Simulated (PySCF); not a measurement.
Gas-phase reaction: CH₃OH + C₄H₆ (butadiene) = HCHO (formaldehyde) + C₄H₈ (isobutene)

Computed with PySCF and rigid-rotor harmonic-oscillator thermochemistry at 1 bar. 'Table' is the NASA 1993 thermochemical table (part measured, part estimated). † marks an energy on the PBE0/def2-TZVP geometry and frequencies; other levels use their own. MP2 freezes the core. All species are closed-shell singlets. MP2 isn't extrapolated to the basis-set limit; its ΔH°(298 K) is -65.7 kJ in def2-SVP and -43.7 kJ in def2-TZVPP. The harmonic model lacks anharmonicity and excited electronic states, which grow with temperature; levels with a mode under 35 cm⁻¹ are left out. Internal rotation in CH₃OH, C₄H₆ (butadiene), C₄H₈ (isobutene) is treated as a harmonic vibration of one conformer, which makes the entropy rough.

```tsv
level	ΔH°(298 K), kJ	minus table	ΔG°(1200 K), kJ
table	-34.7	-	-22.1
BLYP/def2-TZVP†	-36.3	-1.6	-28.0
MP2/def2-SVP†	-65.7	-31.0	-57.5
PBE/def2-TZVP†	-40.0	-5.3	-31.8
PBE0/def2-SVP†	-50.2	-15.5	-42.0
PBE0/def2-TZVP	-40.2	-5.5	-31.9
r2SCAN/def2-TZVP†	-39.6	-4.9	-31.4
LDA/def2-TZVP†	-35.4	-0.7	-27.2
ωB97M-V/def2-TZVP†	-46.2	-11.5	-38.0
```
